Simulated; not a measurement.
This singlet lies 1.51 eV below the relaxed triplet at the level frozen-core CCSD(T)/aug-cc-pVDZ // PBE0-D3(BJ)/def2-TZVPD.

Species: CAlFN, SMILES `N#[C][Al-][F]` (lower singlet) (charge -1, multiplicity 1).

Q: Give a relaxed geometry from PBE0-D3(BJ)/def2-TZVPD run with an electronic-structure code.

A: the end point of this relaxation (outside a Z-matrix the atoms follow the SMILES, hydrogens last).
Cartesian coordinates (Å) in one orientation:
```xyz
4

N     -2.018    -0.355    -0.081
C     -0.903    -0.035    -0.050
Al     0.999     0.915    -0.025
F      1.922    -0.525     0.121
```
